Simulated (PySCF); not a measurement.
PySCF input file for GeH8N2Si, SMILES [GeH3][NH][SiH2]N, CAM-B3LYP/def2-TZVP. Geometry optimised at B3LYP-D3(BJ)/def2-SVP. This is a generated structure with no PubChem entry under its InChIKey; it may be hypothetical. Other conformers were not sampled.

```python
import numpy as np
from pyscf import gto, scf, dft, lo
from pyscf.data import radii
from pyscf.prop.polarizability import rks as pol

mol = gto.M(
    atom='''
    Si    1.67219139    0.26547187   -0.35818158
    N     2.80109203    0.46077208    0.93777443
    N     0.24131174   -0.51262129    0.24026425
    Ge   -1.53171470   -0.13739645   -0.11087334
    H     2.44286419   -0.50743232   -1.38123664
    H     1.15909537    1.51129643   -1.00971925
    H     2.58087547    1.02466712    1.75284118
    H     3.79898093    0.44406188    0.75394198
    H     0.39409062   -1.35545373    0.79129386
    H    -2.34411282   -0.36453997    1.18355937
    H    -2.11389599   -1.04433388   -1.22223111
    H    -1.61053321    1.33475938   -0.55223116
    ''',
    basis='def2-TZVP',
    charge=0,
    spin=0,
    max_memory=1600,
    verbose=4,
)
mf = dft.RKS(mol, xc='cam-b3lyp').density_fit(auxbasis='def2-universal-jkfit')
mf.grids.level = 3
mf.conv_tol = 1e-10
mf.max_cycle = 100
mf.kernel()
mf.analyze()

# [left out here: the lines that compute and print the populations, bond orders and multipoles]
```

Output:

```
PySCF version 2.14.0

[INPUT] verbose = 4
[INPUT] num. atoms = 12
[INPUT] num. electrons = 68
[INPUT] charge = 0
[INPUT] spin (= nelec alpha-beta = 2S) = 0
[INPUT] symmetry False subgroup None
[INPUT] Mole.unit = angstrom
[INPUT] Symbol           X                Y                Z      unit          X                Y                Z       unit  Magmom
[INPUT]  1 Si     1.672191390000   0.265471870000  -0.358181580000 AA    3.159983754956   0.501669128076  -0.676865089064 Bohr   0.0
[INPUT]  2 N      2.801092030000   0.460772080000   0.937774430000 AA    5.293296786402   0.870733037046   1.772136839320 Bohr   0.0
[INPUT]  3 N      0.241311740000  -0.512621290000   0.240264250000 AA    0.456013099242  -0.968713843721   0.454033630024 Bohr   0.0
[INPUT]  4 Ge    -1.531714700000  -0.137396450000  -0.110873340000 AA   -2.894521283970  -0.259641660987  -0.209520247116 Bohr   0.0
[INPUT]  5 H      2.442864190000  -0.507432320000  -1.381236640000 AA    4.616344278607  -0.958908111553  -2.610158962814 Bohr   0.0
[INPUT]  6 H      1.159095370000   1.511296430000  -1.009719250000 AA    2.190372801551   2.855936345733  -1.908092845201 Bohr   0.0
[INPUT]  7 H      2.580875470000   1.024667120000   1.752841180000 AA    4.877147799908   1.936340225647   3.312389770059 Bohr   0.0
[INPUT]  8 H      3.798980930000   0.444061880000   0.753941980000 AA    7.179033510145   0.839155335559   1.424743856012 Bohr   0.0
[INPUT]  9 H      0.394090620000  -1.355453730000   0.791293860000 AA    0.744723340060  -2.561436324220   1.495328679450 Bohr   0.0
[INPUT] 10 H     -2.344112820000  -0.364539970000   1.183559370000 AA   -4.429731234882  -0.688880704757   2.236603061463 Bohr   0.0
[INPUT] 11 H     -2.113895990000  -1.044333880000  -1.222231110000 AA   -3.994684476916  -1.973505015804  -2.309682058823 Bohr   0.0
[INPUT] 12 H     -1.610533210000   1.334759380000  -0.552231160000 AA   -3.043466681417   2.522329670394  -1.043565649851 Bohr   0.0

nuclear repulsion = 343.777231271878
[...]
MO #145 energy= 2.63640215323712   occ= 0
MO #146 energy= 2.68576872357149   occ= 0
MO #147 energy= 2.69695834654646   occ= 0
MO #148 energy= 2.70457994150536   occ= 0
MO #149 energy= 2.7416204847518    occ= 0
MO #150 energy= 2.79606747191945   occ= 0
MO #151 energy= 2.83300735120837   occ= 0
MO #152 energy= 2.87558494897415   occ= 0
MO #153 energy= 2.90041536867045   occ= 0
MO #154 energy= 2.93312961049985   occ= 0
MO #155 energy= 2.9749531462003    occ= 0
MO #156 energy= 3.00545979376049   occ= 0
MO #157 energy= 3.03188506869187   occ= 0
MO #158 energy= 3.06638915047474   occ= 0
MO #159 energy= 3.22408927369792   occ= 0
MO #160 energy= 3.34616428448705   occ= 0
MO #161 energy= 3.35588337964593   occ= 0
MO #162 energy= 4.13212314183544   occ= 0
MO #163 energy= 4.15237709571926   occ= 0
MO #164 energy= 4.19215410286835   occ= 0
MO #165 energy= 4.25286308007662   occ= 0
MO #166 energy= 4.27393892703645   occ= 0
MO #167 energy= 4.30821740201536   occ= 0
MO #168 energy= 4.349059338042     occ= 0
MO #169 energy= 4.37841431206461   occ= 0
MO #170 energy= 4.39288003370402   occ= 0
MO #171 energy= 4.41345964930793   occ= 0
MO #172 energy= 4.42357976290416   occ= 0
MO #173 energy= 4.51542885511922   occ= 0
MO #174 energy= 4.53287374176518   occ= 0
MO #175 energy= 4.75865723898448   occ= 0
MO #176 energy= 4.80335268042684   occ= 0
MO #177 energy= 4.83646665501607   occ= 0
MO #178 energy= 4.85702403098484   occ= 0
MO #179 energy= 4.92723745285811   occ= 0
MO #180 energy= 4.9653643999281    occ= 0
MO #181 energy= 5.00428929969432   occ= 0
MO #182 energy= 5.10910401985621   occ= 0
MO #183 energy= 5.1136432589607    occ= 0
MO #184 energy= 5.19299533863009   occ= 0
MO #185 energy= 5.2674483428602    occ= 0
MO #186 energy= 5.36165094845825   occ= 0
MO #187 energy= 5.5654309771278    occ= 0
MO #188 energy= 5.7409580546621    occ= 0
MO #189 energy= 6.10497364265526   occ= 0
MO #190 energy= 6.28528296485139   occ= 0
MO #191 energy= 6.52139256530792   occ= 0
MO #192 energy= 6.825106883926     occ= 0
MO #193 energy= 11.5629436842402   occ= 0
MO #194 energy= 31.7402039706243   occ= 0
MO #195 energy= 32.005675490272    occ= 0
 ** Mulliken pop on meta-lowdin orthogonal AOs  **
 ** Mulliken pop  **
pop of  0 Si 1s           1.99999
pop of  0 Si 2s           1.99964
pop of  0 Si 3s           0.96591
pop of  0 Si 4s           0.00329
pop of  0 Si 5s           0.00030
pop of  0 Si 2px          1.99985
pop of  0 Si 2py          1.99984
pop of  0 Si 2pz          1.99984
pop of  0 Si 3px          0.60945
pop of  0 Si 3py          0.78118
pop of  0 Si 3pz          0.67346
pop of  0 Si 4px          0.00683
pop of  0 Si 4py          0.00988
pop of  0 Si 4pz          0.00970
pop of  0 Si 5px          0.00176
pop of  0 Si 5py          0.00090
pop of  0 Si 5pz          0.00133
pop of  0 Si 6px          0.00020
pop of  0 Si 6py          0.00010
pop of  0 Si 6pz          0.00015
pop of  0 Si 3dxy         0.01473
pop of  0 Si 3dyz         0.01343
pop of  0 Si 3dz^2        0.00812
pop of  0 Si 3dxz         0.01588
pop of  0 Si 3dx2-y2      0.00645
pop of  0 Si 4dxy         0.00164
pop of  0 Si 4dyz         0.00176
pop of  0 Si 4dz^2        0.00079
pop of  0 Si 4dxz         0.00301
pop of  0 Si 4dx2-y2      0.00167
pop of  0 Si 4f-3         0.00062
pop of  0 Si 4f-2         0.00113
pop of  0 Si 4f-1         0.00008
pop of  0 Si 4f+0         0.00022
pop of  0 Si 4f+1         0.00072
pop of  0 Si 4f+2         0.00072
pop of  0 Si 4f+3         0.00035
pop of  1 N 1s            1.99992
pop of  1 N 2s            1.32715
pop of  1 N 3s            0.00229
pop of  1 N 4s            0.00214
pop of  1 N 5s            0.00018
pop of  1 N 2px           1.28792
pop of  1 N 2py           1.69257
pop of  1 N 2pz           1.39273
pop of  1 N 3px           0.00121
pop of  1 N 3py           0.02372
pop of  1 N 3pz           0.00676
pop of  1 N 4px           0.00084
pop of  1 N 4py           0.00107
pop of  1 N 4pz           0.00095
pop of  1 N 3dxy          0.00035
pop of  1 N 3dyz          0.00191
pop of  1 N 3dz^2         0.00056
pop of  1 N 3dxz          0.00169
pop of  1 N 3dx2-y2       0.00199
pop of  1 N 4dxy          0.00008
pop of  1 N 4dyz          0.00015
pop of  1 N 4dz^2         0.00026
pop of  1 N 4dxz          0.00021
pop of  1 N 4dx2-y2       0.00025
pop of  1 N 4f-3          0.00013
pop of  1 N 4f-2          0.00016
pop of  1 N 4f-1          0.00040
pop of  1 N 4f+0          0.00010
pop of  1 N 4f+1          0.00043
pop of  1 N 4f+2          0.00053
pop of  1 N 4f+3          0.00039
pop of  2 N 1s            1.99992
pop of  2 N 2s            1.35832
pop of  2 N 3s            0.00135
pop of  2 N 4s            0.00196
pop of  2 N 5s            0.00018
pop of  2 N 2px           1.35842
pop of  2 N 2py           1.43592
pop of  2 N 2pz           1.59421
pop of  2 N 3px           0.00099
pop of  2 N 3py           0.00772
pop of  2 N 3pz           0.01532
pop of  2 N 4px           0.00173
pop of  2 N 4py           0.00052
pop of  2 N 4pz           0.00046
pop of  2 N 3dxy          0.00041
pop of  2 N 3dyz          0.00162
pop of  2 N 3dz^2         0.00071
pop of  2 N 3dxz          0.00073
pop of  2 N 3dx2-y2       0.00079
pop of  2 N 4dxy          0.00011
pop of  2 N 4dyz          0.00021
pop of  2 N 4dz^2         0.00015
pop of  2 N 4dxz          0.00021
pop of  2 N 4dx2-y2       0.00022
pop of  2 N 4f-3          0.00033
pop of  2 N 4f-2          0.00022
pop of  2 N 4f-1          0.00026
pop of  2 N 4f+0          0.00028
pop of  2 N 4f+1          0.00017
pop of  2 N 4f+2          0.00046
pop of  2 N 4f+3          0.00014
pop of  3 Ge 1s           1.99998
pop of  3 Ge 2s           1.99968
pop of  3 Ge 3s           1.99896
pop of  3 Ge 4s           1.11521
pop of  3 Ge 5s           0.00321
pop of  3 Ge 6s           0.00107
pop of  3 Ge 2px          1.99995
pop of  3 Ge 2py          1.99995
pop of  3 Ge 2pz          1.99995
pop of  3 Ge 3px          1.99977
pop of  3 Ge 3py          1.99981
pop of  3 Ge 3pz          1.99981
pop of  3 Ge 4px          0.62059
pop of  3 Ge 4py          0.84850
pop of  3 Ge 4pz          0.85585
pop of  3 Ge 5px          0.00754
pop of  3 Ge 5py          0.00851
pop of  3 Ge 5pz          0.00888
pop of  3 Ge 6px          0.00016
pop of  3 Ge 6py          0.00013
pop of  3 Ge 6pz          0.00013
pop of  3 Ge 3dxy         1.99936
pop of  3 Ge 3dyz         1.99916
pop of  3 Ge 3dz^2        1.99917
pop of  3 Ge 3dxz         1.99923
pop of  3 Ge 3dx2-y2      1.99893
pop of  3 Ge 4dxy         0.00308
pop of  3 Ge 4dyz         0.00290
pop of  3 Ge 4dz^2        0.00308
pop of  3 Ge 4dxz         0.00702
pop of  3 Ge 4dx2-y2      0.00456
pop of  3 Ge 5dxy         0.00138
pop of  3 Ge 5dyz         0.00097
pop of  3 Ge 5dz^2        0.00110
pop of  3 Ge 5dxz         0.00272
pop of  3 Ge 5dx2-y2      0.00108
pop of  3 Ge 6dxy         0.00051
pop of  3 Ge 6dyz         0.00018
pop of  3 Ge 6dz^2        0.00020
pop of  3 Ge 6dxz         0.00091
pop of  3 Ge 6dx2-y2      0.00029
pop of  3 Ge 4f-3         0.00035
pop of  3 Ge 4f-2         0.00019
pop of  3 Ge 4f-1         0.00024
pop of  3 Ge 4f+0         0.00017
pop of  3 Ge 4f+1         0.00058
pop of  3 Ge 4f+2         0.00073
pop of  3 Ge 4f+3         0.00020
pop of  4 H 1s            1.14055
pop of  4 H 2s            0.00239
pop of  4 H 3s            0.00155
pop of  4 H 2px           0.00125
pop of  4 H 2py           0.00157
pop of  4 H 2pz           0.00213
pop of  5 H 1s            1.14522
pop of  5 H 2s            0.00236
pop of  5 H 3s            0.00179
pop of  5 H 2px           0.00060
pop of  5 H 2py           0.00355
pop of  5 H 2pz           0.00085
pop of  6 H 1s            0.75771
pop of  6 H 2s            0.00475
pop of  6 H 3s            0.00365
pop of  6 H 2px           0.00012
pop of  6 H 2py           0.00137
pop of  6 H 2pz           0.00079
pop of  7 H 1s            0.75339
pop of  7 H 2s            0.00461
pop of  7 H 3s            0.00365
pop of  7 H 2px           0.00063
pop of  7 H 2py           0.00129
pop of  7 H 2pz           0.00044
pop of  8 H 1s            0.75850
pop of  8 H 2s            0.00436
pop of  8 H 3s            0.00345
pop of  8 H 2px           0.00030
pop of  8 H 2py           0.00088
pop of  8 H 2pz           0.00123
pop of  9 H 1s            1.07140
pop of  9 H 2s            0.00254
pop of  9 H 3s            0.00064
pop of  9 H 2px           0.00071
pop of  9 H 2py           0.00012
pop of  9 H 2pz           0.00189
pop of  10 H 1s           1.08077
pop of  10 H 2s           0.00281
pop of  10 H 3s           0.00103
pop of  10 H 2px          0.00038
pop of  10 H 2py          0.00109
pop of  10 H 2pz          0.00147
pop of  11 H 1s           1.06060
pop of  11 H 2s           0.00257
pop of  11 H 3s           0.00043
pop of  11 H 2px          0.00007
pop of  11 H 2py          0.00238
pop of  11 H 2pz          0.00027
 [note: PySCF takes these on meta-Lowdin orbitals]
 ** Mulliken atomic charges  **
charge of    0Si =      0.86511
charge of    1N =     -0.74901
charge of    2N =     -0.78405
charge of    3Ge =      0.50404
charge of    4H =     -0.14943
charge of    5H =     -0.15437
charge of    6H =      0.23160
charge of    7H =      0.23598
charge of    8H =      0.23128
charge of    9H =     -0.07729
charge of   10H =     -0.08755
charge of   11H =     -0.06631
Dipole moment(X, Y, Z, Debye):  0.47818,  0.06846,  1.02838
Mulliken charges [ 0.4888 -0.625  -0.5684  0.2426 -0.0802 -0.0842  0.2269  0.2292  0.2206
 -0.0206 -0.025  -0.0046] spin [0. 0. 0. 0. 0. 0. 0. 0. 0. 0. 0. 0.]
lowdin charges [ 0.067  -0.2808 -0.296   0.3384 -0.0537 -0.053   0.1528  0.1552  0.1686
 -0.0685 -0.0711 -0.0587] spin [0. 0. 0. 0. 0. 0. 0. 0. 0. 0. 0. 0.]
meta_lowdin charges [ 0.8651 -0.749  -0.7841  0.504  -0.1494 -0.1544  0.2316  0.236   0.2313
 -0.0773 -0.0875 -0.0663] spin [0. 0. 0. 0. 0. 0. 0. 0. 0. 0. 0. 0.]
IAO charges [ 1.0496 -0.8696 -0.9194  0.6383 -0.1832 -0.1895  0.2636  0.2681  0.2622
 -0.1065 -0.1185 -0.095 ] spin [0. 0. 0. 0. 0. 0. 0. 0. 0. 0. 0. 0.]
bond order Si1-N2: Mayer 1.131, Wiberg (Lowdin) 1.544
bond order Si1-N3: Mayer 1.117, Wiberg (Lowdin) 1.462
bond order Si1-Ge4: Mayer 0.040, Wiberg (Lowdin) 0.187
bond order N3-Ge4: Mayer 0.982, Wiberg (Lowdin) 1.309
bond order Si1-H5: Mayer 0.948, Wiberg (Lowdin) 0.929
bond order Si1-H6: Mayer 0.941, Wiberg (Lowdin) 0.924
bond order N2-H7: Mayer 0.924, Wiberg (Lowdin) 0.961
bond order N2-H8: Mayer 0.924, Wiberg (Lowdin) 0.958
bond order N3-H9: Mayer 0.905, Wiberg (Lowdin) 0.903
bond order Ge4-H10: Mayer 0.946, Wiberg (Lowdin) 0.966
bond order Ge4-H11: Mayer 0.939, Wiberg (Lowdin) 0.970
bond order Ge4-H12: Mayer 0.956, Wiberg (Lowdin) 0.963
dipole / D [0.4782 0.0685 1.0284] traceless quadrupole (Buckingham) / D A [[ 3.8571  2.7498  3.173 ]
 [ 2.7498 -1.4635  1.0334]
 [ 3.173   1.0334 -2.3936]]
ESP charges [ 0.6558 -1.0744 -0.5748  0.2575 -0.1297 -0.1286  0.4073  0.4055  0.3213
 -0.0511 -0.0635 -0.0253]
Isotropic polarizability 70.6124746966
Polarizability anisotropy 19.694153533
```

The calculation finished and met its thresholds.
